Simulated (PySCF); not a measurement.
GeHF₂Br, SMILES [F][GeH]([Br])[F]. The structure is a stationary point at B3LYP-D3(BJ)/def2-SVP. This is a generated structure with no PubChem entry under its InChIKey; it may be hypothetical.

Problem. Give the equilibrium geometry at B3LYP-D3(BJ)/def2-SVP (PySCF confirms it by a frequency run) as a Z-matrix, and its point group. (The exact figures need the calculation; the answer reports its results.)

Solution. point group Cs.
```
Ge
F 1 1.7281
F 1 1.7281 2 104.90
H 1 1.5265 2 109.93 3 -118.14
Br 1 2.2845 4 114.42 2 122.51
```
Charge 0, spin multiplicity 1.
